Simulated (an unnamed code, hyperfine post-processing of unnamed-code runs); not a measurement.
# A contact shift by hand: 31P in NaNiP2HO7

A spin-polarised calculation (DFT, r2SCAN, plane-wave PAW, default files (PAW set soft_2), collinear spin, scalar-relativistic; the unnamed code) with all Ni moments parallel (S = 1 each) puts a spin density ρ↑ − ρ↓ of 0.09686 e/Å³, counted along the moments, at one P nucleus (3 Ni through links of 120 to 125° (2) and 139° (1)). Take g = 2, spin-only moments and Θ = 0 K (a pure Curie law); γ/2π of 31P is 17.2515 MHz/T.

**Task.** Find the contact field, the hyperfine constant and the contact shift at 340 K and 360 K, supposing that the crystal is a paramagnet with these local moments at both.

1. A spin density ρ_s carries a moment density μB ρ_s, and the contact field is B_c = (2μ₀/3) μB ρ_s. For 1 e/Å³ that is 7.769 T, so B_c = 0.7525 T.

2. With H = A S·I summed over the ions, A = γB_c/(2πS) = 17.2515 × 0.7525 / 1 = 13.0 MHz.

3. In a field B0 the paramagnet reaches only a fraction of saturation, M/M_sat = g μB (S + 1) B0 / [3 k_B (T − Θ)]. At 340 K this is 2.6342e-03 per tesla, or 0.619 % at 2.35 T.

4. The shift is that fraction of B_c over B0, so B0 drops out: δ = 0.7525 × 2.6342e-03 × 10⁶ = 1980 ppm at 340 K.

5. At 360 K it scales by (340 − Θ)/(360 − Θ) = 0.944, to 1870 ppm.

6. The sign says that the spin at the nucleus is parallel to the Ni moments, as where half-filled orbitals delocalise onto the site. Over this level and the 2 others of the session's ladder with the same moment and an open gap (any hybrids aside), the field runs from 0.753 to 0.831 T. Orbital and pseudocontact parts are not included.

Wall times in the study that this comes from, which may hold more runs than are used here (unnamed code, NaNiP2HO7, 24 atoms), all on 4 threads of Arm Neoverse V1, shared host:

| run | level | k-mesh | cutoff | runs | wall time |
| --- | --- | --- | --- | --- | --- |
| relaxation of atoms and fields at the nuclei | r2SCAN, spin-polarised | 4×3×3 | 500 eV | 1 | 10 min |
| SCF and fields at the nuclei | r2SCAN, spin-polarised | 4×4×4 | 500 eV | 2 | 2.3 to 3.2 min each |
| SCF and fields at the nuclei | PBEsol+U, spin-polarised | 4×4×4 | 420 eV | 1 | 99 s |
| SCF and fields at the nuclei | PBEsol, spin-polarised | 4×4×4 | 420 eV | 1 | 99 s |
| SCF and fields at the nuclei (altered settings) | PBEsol, spin-polarised | 5×5×5 | 420 eV | 1 | 10 min |

[Hosts, paths, dates, database ids (printed as entryN), source tags and the programs' standing remarks are cut or masked in the printed files.]
